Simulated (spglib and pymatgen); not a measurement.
## BaVSi2O7: a form to analyse

```yaml
crystal:
  lattice:
    - [7.19006, 0.00000, 0.00000]
    - [0.00000, 7.75071, 2.71374]
    - [0.00000, -7.75071, 2.71374]
  atoms:
    - { symbol: Ba, position: [0.75000, 0.81030, 0.22290] }
    - { symbol: Ba, position: [0.25000, 0.22290, 0.81030] }
    - { symbol: V, position: [0.75000, 0.11750, 0.90530] }
    - { symbol: V, position: [0.25000, 0.90530, 0.11750] }
    - { symbol: Si, position: [0.52400, 0.41140, 0.61840] }
    - { symbol: Si, position: [0.47600, 0.61840, 0.41140] }
    - { symbol: Si, position: [0.97600, 0.41140, 0.61840] }
    - { symbol: Si, position: [0.02400, 0.61840, 0.41140] }
    - { symbol: O, position: [0.43800, 0.11860, 0.41060] }
    - { symbol: O, position: [0.56200, 0.41060, 0.11860] }
    - { symbol: O, position: [0.06200, 0.11860, 0.41060] }
    - { symbol: O, position: [0.93800, 0.41060, 0.11860] }
    - { symbol: O, position: [0.50000, 0.51720, 0.51720] }
    - { symbol: O, position: [0.00000, 0.51720, 0.51720] }
    - { symbol: O, position: [0.75000, 0.99770, 0.99690] }
    - { symbol: O, position: [0.25000, 0.99690, 0.99770] }
    - { symbol: O, position: [0.75000, 0.38320, 0.64340] }
    - { symbol: O, position: [0.25000, 0.64340, 0.38320] }
    - { symbol: O, position: [0.43910, 0.61260, 0.91080] }
    - { symbol: O, position: [0.56090, 0.91080, 0.61260] }
    - { symbol: O, position: [0.06090, 0.61260, 0.91080] }
    - { symbol: O, position: [0.93910, 0.91080, 0.61260] }
```

Q: Give the reciprocal lattice vectors (with 2π) and the volume of the Brillouin zone.

A: rows in 1/Å:
```
 0.8739   0.0000   0.0000
 0.0000   0.4053   1.1577
 0.0000  -0.4053   1.1577
```

Zone volume 0.8201 Å⁻³.

Q: Reduce the Γ-centred 3×5×5 Monkhorst–Pack mesh by symmetry and time reversal: how many points are left?

A: 18 of 75.

Coordinates from mp-1190381 of the Materials Project (computed, not measured). Worked out with spglib and pymatgen to 0.01 Å.
